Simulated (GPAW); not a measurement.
GPAW 25.7.0, DFT, PBE, plane waves, PAW datasets of gpaw-data 1.0.1: Rb2MgCl4 (from the phase in space group 139, mp-1025227) (MgCl4Rb2), 7 atoms. Basis and mesh were picked for this test and aren't claimed converged.

| Property | Result |
|---|---|
| cell | 8.84, 8.84, 8.84 Å; 147.2, 147.2, 47° |
| task | scf |
| mode.name | pw |
| mode.ecut | 500 eV |
| xc | PBE |
| k mesh | 4×4×4 |
| kpts.gamma | true |
| occupations.name | fermi-dirac |
| occupations.width | 0.001 eV |
| convergence.density (electrons an electron) | 1e-05 |
| maxiter | 150 |
| parallel.kpt | 2 |
| parallel.band | 1 |
| parallel.domain | 1 |
| parallel.sl_auto | false |
| parallel.augment_grids | true |
| eigensolver.name | dav (default) |
| eigensolver.niter | 2 (default) |
| mixer.method | separate (default) |
| convergence.eigenstates (eV² an electron) | 4e-08 (default) |
| convergence.energy (eV an electron) | 0.0005 (default) |
| k-points after symmetry | 13 |
| bands | 34 |
| electrons | 56 |
| plane waves | 5160 |
| coarse grid | 48*48*48 |
| symmetry operations | 16 |

Settings of this run: mixer.beta = 0.05, mixer.nmaxold = 5, mixer.weight = 50, mixer.backend = fft; 2 ranks.

```
iteration  energy (eV)  log10 change of eigenstates  log10 change of density
---------  -----------  ---------------------------  -----------------------
2           -24.651481                        -0.98                    -1.28
3           -24.201532                        -1.20                    -1.33
4           -24.234768                        -1.29                    -1.57
5           -24.238928                        -1.97                    -1.70
6           -24.216958                        -2.27                    -2.10
7           -24.224582                        -2.82                    -2.44
8           -24.212812                        -3.46                    -2.25
9           -24.213045                        -4.75                    -3.00
10          -24.212988                        -4.45                    -2.93
11          -24.212919                        -4.92                    -3.33
12          -24.212905                        -6.00                    -3.48
13          -24.213019                        -5.18                    -3.46
14          -24.212935                        -5.56                    -3.29
15          -24.212939                        -6.38                    -3.74
16          -24.212939                        -7.20                    -3.80
17          -24.212936                        -7.22                    -3.87
18          -24.212929                        -7.05                    -3.90
19          -24.212928                        -7.81                    -3.88
20          -24.212934                        -6.89                    -3.91
21          -24.212933                        -7.23                    -4.41
22          -24.212933                        -8.16                    -4.67
23          -24.212934                        -8.37                    -4.71
24          -24.212934                        -9.03                    -4.89
25          -24.212934                        -8.42                    -4.94
26          -24.212934                        -8.74                    -4.96
27          -24.212934                        -9.60                    -5.29
```

It converged after 27 SCF iterations.

Q: The cycle is slow. Which setting should be changed?

A: One answer among several that fit: mixer.beta = 0.2 (14 SCF iterations), all else kept. The other changes of this size gave: mixer.backend = pulay (default) (29); mixer.backend = broyden (38). The first change moves the result by: energy under 0.001 meV/atom, forces (largest component) 1.7 meV/Å. Counts are of single runs.
